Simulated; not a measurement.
# S on Pt(111): change of the work function, part 2 of 3

How does S on the fcc site change the work function of Pt(111) as the layer fills?

Plane-wave DFT, PBE, built-in PAW.

So far, work function, upper face (eV): step 2 (the clean slab) 5.70.

### 3. The covered slab, k-mesh 6×6×1, coverage 0.25 ML

System of this step: Pt16S (S/Pt(111)). The cell holds 17 atoms: 16 Pt and 1 S. Its edges and angles: a = 5.544 Å, b = 5.544 Å, c = 26.803 Å, α = 90.0°, β = 90.0°, γ = 60.0°. Vacuum lies along c.

The clean slab as it ended is repeated in the plane and the adsorbate is set on one face; the cell's size fixes the coverage, and the k-mesh shrinks with it to keep the sampling density about even. Adsorbate and upper layers relax, since the dipole depends on the height.

Input file input.yaml:

```yaml
crystal:
  lattice:
    - [5.5437171645, 1.0e-10, 0.0]
    - [2.7718585822, 4.8009998959, 0.0]
    - [0.0, 0.0, 26.8030568336]
  atoms:
    - { symbol: Pt, position: [0.0, 0.0, 0.3357825958] }
    - { symbol: Pt, position: [0.1666666667, 0.1666666667, 0.420221213] }
    - { symbol: Pt, position: [0.3333333333, 0.3333333333, 0.5062845127] }
    - { symbol: Pt, position: [0.0, 0.0, 0.5934208771] }
    - { symbol: Pt, position: [0.0, 0.5, 0.3357825958] }
    - { symbol: Pt, position: [0.1666666667, 0.6666666667, 0.420221213] }
    - { symbol: Pt, position: [0.3333333333, 0.8333333333, 0.5062845127] }
    - { symbol: Pt, position: [0.0, 0.5, 0.5934208771] }
    - { symbol: Pt, position: [0.5, 0.0, 0.3357825958] }
    - { symbol: Pt, position: [0.6666666667, 0.1666666667, 0.420221213] }
    - { symbol: Pt, position: [0.8333333333, 0.3333333333, 0.5062845127] }
    - { symbol: Pt, position: [0.5, 0.0, 0.5934208771] }
    - { symbol: Pt, position: [0.5, 0.5, 0.3357825958] }
    - { symbol: Pt, position: [0.6666666667, 0.6666666667, 0.420221213] }
    - { symbol: Pt, position: [0.8333333333, 0.8333333333, 0.5062845127] }
    - { symbol: Pt, position: [0.5, 0.5, 0.5934208771] }
    - { symbol: S, position: [0.1666666667, 0.1666666667, 0.6642174042] }
kpoints:
  mp_grid: { grid: [6, 6, 1] }
hamiltonian:
  xc: pbe
scf:
  occupations: { method: fermi_dirac, width: 0.1 }
  convergence: { dr2_threshold: 1.0e-08 }
efield:
  axis: 3
  dipole_correction: true
  ramp_position: 0.97
  ramp_width: 0.06
relax:
  f_tol: 0.02
  max_steps: 60
  constraints: [{ sites: [0, 1, 4, 5, 8, 9, 12, 13] }]
output:
  dos: { projected: true, e_range: [-8, 4] }
  write_potential: true
  write_density: true
  volumetric_format: npy
  elf: true
```

Run with:

```console
$ dft run input.yaml --threads 4 --pin off --max-ram 6144MiB --backend cpu --events-out ev --progress --plain --runs-dir out
```

Numbers of over 12 decimals in the logs are rounded to 6 here.

What it wrote:

```text
[...]
Crystal: 17 atoms, lattice volume = 713.374 Å³
Basis set: ecut = 420 eV, 13997 PW (Γ), exchange–correlation on 80×80×360 points (8 copies of the dense FFT grid, shifted against one another)
Bands: 177, of which v1, the nominal top of the filled ones, is band 147 counted from 1 (146 counted from 0)
Symmetry: 6 space group operations
[...]
k-points: 7 of 36 (time reversal used)
[...]
SCF iter   1: F=—  HF=-201267.255158 eV  |F-HF|=—  |Δ(HF+E_count)|=         —  Δρ=7.38e-3  dr2=5.33e0  ethr=1.77e-3  p=0.012 e·Å  D=3.13e-3 V/Å  ΔV_dip=-0.08 eV  dr2_dipole=2.05e0  V_vac-E_F(+/−)=5.12/5.20 eV  ⟨swp⟩=7.0  Hψ=5135  notcnv=0  defer=64
[...]
SCF iter  13: F=-201267.208886 eV  HF=-201267.208886 eV  |F-HF|=4.54e-9  |Δ(HF+E_count)|=   3.92e-8  Δρ=5.81e-7  dr2=6.99e-9  ethr=3.40e-12  p=0.062 e·Å  D=1.58e-2 V/Å  ΔV_dip=-0.42 eV  dr2_dipole=6.84e-10  V_vac-E_F(+/−)=5.27/5.69 eV  ⟨swp⟩=15.7  Hψ=9292  notcnv=0
SCF 1 converged in 13 iterations: F = -201267.208886 eV  dr2 = 6.99e-9
[...]
relax step   1: F+E_penalty+E_count = -201267.20888561 eV  Δ(F+E_penalty+E_count) = +0.000e0 eV  max|allowed force component| = 2.657e0 eV/Å  Δτ_max = 0.0000 Å  (13 SCF iters, accepted)
[...]
SCF iter  12: F=-201267.720093 eV  HF=-201267.720093 eV  |F-HF|=8.93e-9  |Δ(HF+E_count)|=   6.04e-8  Δρ=5.85e-7  dr2=6.34e-9  ethr=3.40e-12  p=0.087 e·Å  D=2.21e-2 V/Å  ΔV_dip=-0.59 eV  dr2_dipole=1.27e-11  V_vac-E_F(+/−)=5.10/5.69 eV  ⟨swp⟩=15.1  Hψ=8987  notcnv=0
SCF 2 converged in 12 iterations: F = -201267.720093 eV  dr2 = 6.34e-9
[...]
relax step   2: F+E_penalty+E_count = -201267.72009325 eV  Δ(F+E_penalty+E_count) = -5.112e-1 eV  max|allowed force component| = 1.079e0 eV/Å  Δτ_max = 0.1997 Å  (12 SCF iters, accepted)
SCF iter   1: F=—  HF=-201267.807771 eV  |F-HF|=—  |Δ(HF+E_count)|=         —  Δρ=3.73e-3  dr2=1.22e-1  ethr=6.05e-4  p=0.087 e·Å  D=2.21e-2 V/Å  ΔV_dip=-0.59 eV  dr2_dipole=2.93e-2  V_vac-E_F(+/−)=5.09/5.68 eV  ⟨swp⟩=3.9  Hψ=2478  notcnv=0  defer=90
[...]
SCF iter  11: F=-201267.795392 eV  HF=-201267.795392 eV  |F-HF|=1.24e-8  |Δ(HF+E_count)|=   5.71e-8  Δρ=5.76e-7  dr2=9.91e-9  ethr=3.40e-12  p=0.099 e·Å  D=2.51e-2 V/Å  ΔV_dip=-0.67 eV  dr2_dipole=9.96e-10  V_vac-E_F(+/−)=5.01/5.68 eV  ⟨swp⟩=15.1  Hψ=8804  notcnv=0
SCF 3 converged in 11 iterations: F = -201267.795392 eV  dr2 = 9.91e-9
relax step   3: F+E_penalty+E_count = -201267.79539203 eV  Δ(F+E_penalty+E_count) = -7.530e-2 eV  max|allowed force component| = 5.542e-1 eV/Å  Δτ_max = 0.0656 Å  (11 SCF iters, accepted)
[...]
relax step   4: F+E_penalty+E_count = -201267.80838675 eV  Δ(F+E_penalty+E_count) = -1.299e-2 eV  max|allowed force component| = 2.845e-2 eV/Å  Δτ_max = 0.0275 Å  (10 SCF iters, accepted)
SCF iter   1: F=—  HF=-201267.808039 eV  |F-HF|=—  |Δ(HF+E_count)|=         —  Δρ=1.75e-4  dr2=1.28e-4  ethr=3.52e-7  p=0.097 e·Å  D=2.47e-2 V/Å  ΔV_dip=-0.66 eV  dr2_dipole=1.61e-5  V_vac-E_F(+/−)=5.02/5.68 eV  ⟨swp⟩=3.0  Hψ=2630  notcnv=0
[...]
SCF iter   8: F=-201267.808446 eV  HF=-201267.808446 eV  |F-HF|=6.93e-9  |Δ(HF+E_count)|=   1.01e-8  Δρ=2.85e-7  dr2=1.13e-9  ethr=3.40e-12  p=0.097 e·Å  D=2.46e-2 V/Å  ΔV_dip=-0.66 eV  dr2_dipole=6.72e-11  V_vac-E_F(+/−)=5.02/5.68 eV  ⟨swp⟩=11.7  Hψ=8057  notcnv=0
SCF 5 converged in 8 iterations: F = -201267.808446 eV  dr2 = 1.13e-9
relax step   5: F+E_penalty+E_count = -201267.80844624 eV  Δ(F+E_penalty+E_count) = -5.949e-5 eV  max|allowed force component| = 3.910e-3 eV/Å  Δτ_max = 0.0044 Å  (8 SCF iters, accepted)
NSCF: frozen V_eff on 7 k-points
[...]
WARN: The output density's exchange-correlation potential varies sharply where the density is thin. Do not read a vacuum level from v_tot or v_xc, or from such a field of the output density. On a cell that repeats whose density bears no net charge and no dipole along the vacuum's axis use v_es (v_loc + v_h of the components); under efield.dipole_correction with no amplitude use v_es + v_field, which holds any externa [...]
SCF converged after 8 iterations
Free energy (F): -201267.808446 eV
[...]
Internal energy: -201266.988647 eV  (E = F + TS)
E sigma→0 (E₀):  -201267.398547 eV
Entropy (-TS):   -0.819799 eV (-48.223 meV/atom)
Fermi energy:    4.680018 eV
Dipole field:    D = 0.024634 V/Å  (p = 0.097114 e·Å, saw-weighted, corrected)
Work function:   Φ+ = 5.0233 eV   Φ− = 5.6836 eV
[...]
--- Forces (eV/Å), atoms counted from 1 ---
  atom   1  Pt     0.00345778     0.00199635    -0.45839969
  atom   2  Pt     0.00000000     0.00000000     0.52627816
  atom   3  Pt     0.00150815     0.00087073    -0.00351807
  atom   4  Pt     0.00126417     0.00072987     0.00339701
  atom   5  Pt     0.00000000    -0.00399270    -0.45839969
  atom   6  Pt    -0.07498937     0.04329513     0.51708312
  atom   7  Pt     0.00000000    -0.00174146    -0.00351807
  atom   8  Pt     0.00000000    -0.00145974     0.00339701
  atom   9  Pt    -0.00345778     0.00199635    -0.45839969
  atom  10  Pt     0.00000000    -0.08659026     0.51708312
  atom  11  Pt    -0.00150815     0.00087073    -0.00351807
  atom  12  Pt    -0.00126417     0.00072987     0.00339701
  atom  13  Pt     0.00000000     0.00000000    -0.70110889
  atom  14  Pt     0.07498937     0.04329513     0.51708312
  atom  15  Pt    -0.00000000    -0.00000000    -0.00391040
  atom  16  Pt    -0.00000000     0.00000000     0.00130115
  atom  17  S     -0.00000000    -0.00000000     0.00175539
  max |Σ_I F_I| component: 2.53e-6 eV/Å
--- Band table (eV; the first three rows and the last of 7) ---
  k-point 0: bands = [... 143 lower, 4.8859, 4.9186, 4.9186, 5.0068, 5.0068, 5.0377, 5.2738, 5.2878, ... 26 higher]
  k-point 1: bands = [... 143 lower, 4.6264, 4.7110, 4.7514, 4.7660, 4.9171, 4.9238, 4.9888, 5.1082, ... 26 higher]
  k-point 2: bands = [... 143 lower, 4.2464, 4.4310, 4.5627, 4.5820, 4.6877, 4.6956, 4.9227, 4.9636, ... 26 higher]
  k-point 6: bands = [... 143 lower, 4.2189, 4.2600, 4.2729, 4.2746, 4.3095, 4.3203, 4.3530, 4.4098, ... 26 higher]
--- Relaxed structure (5 steps of the walk, 5 accepted, 0 SCFs on fresh bases) ---
  F+E_penalty+E_count = -201267.80844624 eV   max|allowed force component| = 3.910e-3 eV/Å
  atoms:
    - { symbol: Pt, position: [-1.7959490104491818e-17, -1.7959490104491818e-17, 0.335783] }
    - { symbol: Pt, position: [0.166667, 0.166667, 0.420221] }
    - { symbol: Pt, position: [0.332804, 0.332804, 0.506136] }
    - { symbol: Pt, position: [-0.00537181, -0.00537181, 0.596988] }
    - { symbol: Pt, position: [0.0, 0.500000, 0.335783] }
    - { symbol: Pt, position: [0.166667, 0.666667, 0.420221] }
    - { symbol: Pt, position: [0.332804, 0.834392, 0.506136] }
    - { symbol: Pt, position: [-0.00537181, 0.510744, 0.596988] }
    - { symbol: Pt, position: [0.500000, -1.7959490104895715e-17, 0.335783] }
    - { symbol: Pt, position: [0.666667, 0.166667, 0.420221] }
    - { symbol: Pt, position: [0.834392, 0.332804, 0.506136] }
    - { symbol: Pt, position: [0.510744, -0.00537181, 0.596988] }
    - { symbol: Pt, position: [0.500000, 0.500000, 0.335783] }
    - { symbol: Pt, position: [0.666667, 0.666667, 0.420221] }
    - { symbol: Pt, position: [0.833333, 0.833333, 0.510484] }
    - { symbol: Pt, position: [0.500000, 0.500000, 0.591085] }
    - { symbol: S, position: [0.166667, 0.166667, 0.655180] }
```

Wall time 66 s (4 threads of Intel Xeon 6975P-C (Granite Rapids), shared host); peak memory 3 GiB; 4.3 min of CPU time.

Relaxation path:

| step | energy less that of the first step (eV) | largest force component (eV/Å) |
| --- | --- | --- |
| 1 | 0.0000 | 2.6569 |
| 2 | -0.5112 | 1.0791 |
| 3 | -0.5865 | 0.5542 |
| 4 | -0.5995 | 0.0284 |
| 5 | -0.5996 | 0.0039 |

Forces are held to the 6 operations that the run works with; a distortion that breaks them can't arise in this run.

The atoms that moved most (Å):

| atom | dx | dy | dz | length |
| --- | --- | --- | --- | --- |
| S17 | 0.000 | 0.000 | -0.242 | 0.242 |
| Pt15 | 0.000 | 0.000 | 0.113 | 0.113 |
| Pt4 | -0.045 | -0.026 | 0.096 | 0.109 |
| Pt12 | 0.045 | -0.026 | 0.096 | 0.109 |
| Pt8 | 0.000 | 0.052 | 0.096 | 0.109 |
| Pt16 | 0.000 | 0.000 | -0.063 | 0.063 |
| Pt7 | 0.000 | 0.005 | -0.004 | 0.006 |
| Pt11 | 0.004 | -0.003 | -0.004 | 0.006 |

The relaxed structure:

```xyz
17
Lattice="5.5437 0.0000 0.0000 2.7719 4.8010 0.0000 0.0000 0.0000 26.8031" Properties=species:S:1:pos:R:3
Pt    0.0000    0.0000    9.0000
Pt    1.3859    0.8002   11.2632
Pt    2.7675    1.5978   13.5660
Pt   -0.0447   -0.0258   16.0011
Pt    1.3859    2.4005    9.0000
Pt    2.7719    3.2007   11.2632
Pt    4.1578    4.0059   13.5660
Pt    1.3859    2.4521   16.0011
Pt    2.7719    0.0000    9.0000
Pt    4.1578    0.8002   11.2632
Pt    5.5481    1.5978   13.5660
Pt    2.8165   -0.0258   16.0011
Pt    4.1578    2.4005    9.0000
Pt    5.5437    3.2007   11.2632
Pt    6.9296    4.0008   13.6825
Pt    4.1578    2.4005   15.8429
S     1.3859    0.8002   17.5608
```

This step gave:

- energy at zero smearing: -201267.3985 eV
- work function, upper face: 5.023 eV
- work function, lower face: 5.684 eV
- dipole along the normal: 0.09711 e·Å
- step between the vacuum levels: -0.6603 eV

Running mean over 2.263 Å of the planar mean; the ramp of the sawtooth is left out. Table of electron's electrostatic potential energy less the Fermi level by z:

| z (Å) | electron's electrostatic potential energy less the Fermi level (eV) |
| --- | --- |
| 3.5 | 5.68 |
| 4.0 | 5.68 |
| 4.5 | 5.68 |
| 5.0 | 5.68 |
| 5.5 | 5.67 |
| 6.0 | 5.62 |
| 6.5 | 5.43 |
| 7.0 | 4.62 |
| 7.5 | 1.21 |
| 8.0 | -4.96 |
| 8.5 | -9.98 |
| 9.0 | -11.6 |
| 9.5 | -11.9 |
| 10.0 | -12.0 |
| 10.5 | -12.1 |
| 11.0 | -12.2 |
| 11.5 | -12.1 |
| 12.0 | -11.6 |
| 12.5 | -11.3 |
| 13.0 | -11.7 |
| 13.5 | -12.0 |
| 14.0 | -11.8 |
| 14.5 | -11.1 |
| 15.0 | -11.0 |
| 15.5 | -11.8 |
| 16.0 | -12.3 |
| 16.5 | -11.4 |
| 17.0 | -7.00 |
| 17.5 | -1.31 |
| 18.0 | 1.89 |
| 18.5 | 3.23 |
| 19.0 | 4.24 |
| 19.5 | 4.84 |
| 20.0 | 4.99 |
| 20.5 | 5.02 |
| 21.0 | 5.02 |
| 21.5 | 5.02 |
| 22.0 | 5.02 |
| 22.5 | 5.02 |
| 23.0 | 5.02 |
| 23.5 | 5.02 |

The density of states has structure finer than the step of the table below, so its rows give means over 0.25 eV, whole bins alone (the curve runs from -8 to 1.98 eV). Peaks (eV: height): -4.750: 44.6, -3.310: 47.5, -3.010: 48.9, -2.320: 49.2, -2.020: 45.9, -0.450: 50.8, 0.030: 47.0.

Density of states against energy, zero at the Fermi level; means over each step:

| energy (eV) | density of states (states/eV a cell) |
| --- | --- |
| -7.75 | 2.21 |
| -7.50 | 3.38 |
| -7.25 | 3.46 |
| -7.00 | 7.49 |
| -6.75 | 9.29 |
| -6.50 | 14.3 |
| -6.25 | 18.7 |
| -6.00 | 18.6 |
| -5.75 | 23.3 |
| -5.50 | 20.6 |
| -5.25 | 21.2 |
| -5.00 | 15.5 |
| -4.75 | 25.0 |
| -4.50 | 17.2 |
| -4.25 | 23.5 |
| -4.00 | 25.0 |
| -3.75 | 25.5 |
| -3.50 | 27.9 |
| -3.25 | 33.5 |
| -3.00 | 34.9 |
| -2.75 | 22.6 |
| -2.50 | 20.7 |
| -2.25 | 27.1 |
| -2.00 | 27.9 |
| -1.75 | 21.7 |
| -1.50 | 24.5 |
| -1.25 | 25.6 |
| -1.00 | 23.6 |
| -0.75 | 20.8 |
| -0.50 | 24.2 |
| -0.25 | 27.8 |
| 0.00 | 27.1 |
| 0.25 | 19.4 |
| 0.50 | 11.2 |
| 0.75 | 5.76 |
| 1.00 | 5.23 |
| 1.25 | 3.65 |
| 1.50 | 4.51 |
| 1.75 | 7.40 |

Projected DOS per atom over height of the atomic layer and energy from the Fermi level. Layers: Pt4 Pt4 Pt4 Pt4 S from below.

Ten even steps from '0' (0.09 states/eV) to '9' (2.54 states/eV), each cell a mean:
```
00001
00000
10001
22333
67641
75540
65451
64561
63551
54461
74451
97771
56661
35752
44543
24352
46532
36534
14434
01122
00000
00000
```
Columns: height of the atomic layer (Å) from 9 to 17.6 (not evenly spaced); rows upwards: energy from the Fermi level (eV) from -7.96 to 1.95.

ELF in the ca plane at fractional y = 0.167, with atoms of Pt and S within 0.2 Å of it. It is the smooth field of the valence electrons, not physical close to the nuclei.

Values, 8 rows by 16 columns, each cell a mean:
```
0.40 0.24 0.27 0.23 0.37 0.33 0.27 0.39 0.34 0.40 0.18 0.02 0.00 0.00 0.00 0.00
0.29 0.26 0.48 0.32 0.28 0.27 0.22 0.30 0.23 0.06 0.01 0.00 0.00 0.00 0.00 0.00
0.26 0.30 0.66 0.41 0.25 0.20 0.16 0.28 0.19 0.03 0.00 0.00 0.00 0.00 0.00 0.00
0.29 0.27 0.50 0.33 0.27 0.25 0.22 0.30 0.22 0.06 0.01 0.00 0.00 0.00 0.00 0.00
0.40 0.24 0.26 0.23 0.37 0.33 0.27 0.39 0.34 0.38 0.17 0.02 0.00 0.00 0.00 0.00
0.29 0.26 0.48 0.32 0.28 0.26 0.21 0.28 0.64 0.82 0.58 0.08 0.00 0.00 0.00 0.00
0.26 0.30 0.66 0.41 0.25 0.20 0.14 0.27 0.42 0.68 0.75 0.13 0.00 0.00 0.00 0.00
0.29 0.27 0.50 0.33 0.27 0.25 0.20 0.28 0.64 0.82 0.60 0.08 0.00 0.00 0.00 0.00
```
Columns run along c (16.0 Å, from fractional 0.33 to 0.92 of the cell), rows up along a (5.5 Å). Atoms in or near the plane, at fractional coordinates: Pt at (0.42, 0.17), Pt at (0.42, 0.67), S at (0.66, 0.17).

Electrostatic potential energy in the ca plane at fractional y = 0.167, with atoms of Pt and S within 0.2 Å of it. With pseudopotentials it is smooth inside the atoms' cores, unlike the true potential.

Ten even steps from '0' (-48 eV) to '9' (10 eV), each cell a mean:
```
44689988899853478975468899999999999999999999
44689988899853478975468999999999999999999999
77888743589876789987678999999999999999999999
88997300158988899998889999999999999999999999
99996100038999999999999999999999999999999999
99997100048999999999899999999999999999999999
77898511378987889988789999999999999999999999
55789877789865689986568999999999999999999999
34689988999853478975458999999999999999999999
55789876789865579986678888999999999999999999
88898511378887889998887534799999999999999999
99997100048999999999886232489999999999999999
99996100038999999999985233389999999999999999
88897300158988899998886323589999999999999999
66888744589876789987778766899999999999999999
```
Columns run along c (16.0 Å, from fractional 0.33 to 0.92 of the cell; values clipped at the 3rd and 97th percentile), rows up along a (5.5 Å). Atoms in or near the plane, at fractional coordinates: Pt at (0.42, 0.17), Pt at (0.42, 0.67), S at (0.66, 0.17).

Valence density in the ca plane at fractional y = 0.167, with atoms of Pt and S within 0.2 Å of it. It is the smooth field of the valence electrons, not physical close to the nuclei.

Values in units of 1e0 e/Å³, 8 rows by 16 columns, each cell a mean:
```
1.6 0.3 0.4 0.3 1.2 1.0 0.5 1.4 0.4 0.1 0.0 0.0 0.0 0.0 0.0 0.0
0.7 0.5 3.0 0.9 0.6 0.5 0.3 0.7 0.2 0.0 0.0 0.0 0.0 0.0 0.0 0.0
0.3 0.9 9.0 2.6 0.3 0.2 0.2 0.3 0.1 0.0 0.0 0.0 0.0 0.0 0.0 0.0
0.7 0.5 3.5 1.0 0.5 0.4 0.3 0.7 0.2 0.0 0.0 0.0 0.0 0.0 0.0 0.0
1.6 0.3 0.4 0.3 1.2 1.0 0.5 1.4 0.4 0.1 0.0 0.0 0.0 0.0 0.0 0.0
0.7 0.5 3.0 0.9 0.6 0.5 0.3 0.6 0.8 0.6 0.1 0.0 0.0 0.0 0.0 0.0
0.3 0.9 9.0 2.6 0.3 0.2 0.1 0.3 0.8 0.8 0.1 0.0 0.0 0.0 0.0 0.0
0.7 0.5 3.5 1.1 0.5 0.4 0.3 0.6 0.8 0.6 0.1 0.0 0.0 0.0 0.0 0.0
```
Columns run along c (16.0 Å, from fractional 0.33 to 0.92 of the cell), rows up along a (5.5 Å). Atoms in or near the plane, at fractional coordinates: Pt at (0.42, 0.17), Pt at (0.42, 0.67), S at (0.66, 0.17).

The relaxation took 5 steps and lowered the energy by 0.60 eV; the largest force on the free atoms ends at 0.0039 eV/Å.

By hand: a sheet of dipoles makes a step −p/(ε₀A) in the electron's potential. With e/ε₀ = 180.95 V·Å, p = 0.09711 e·Å and A = 26.62 Å², that is −180.95 × (0.09711) / 26.62 = -0.660 eV, and the two vacuum levels of the run differ by -0.660 eV.

The covered face has 5.02 eV, -0.68 eV against the clean one; the bare back face has moved by +0.01 eV, a measure of how thin the slab is.

(Part 2 of 3 ends here.)

[Logs are printed without paths, hosts, clocks, repeated set-up lines and the standing remarks that a program may print on its own settings, such as how far it seeks lower states.]

[Hosts, paths, dates, database ids (printed as entryN), source tags and the programs' standing remarks are cut or masked in the printed files.]

[Maps of the electrostatic potential energy from the program leave out the sawtooth potential of an applied field or a dipole correction, so their vacuum need not be flat; planar profiles and work functions include it.]

[The density of states shown here was stored with 400 of the rows of the run's finer table, so its peaks can read low, often by over a quarter, or be missed, and its means over a window can be off by a tenth or more.]
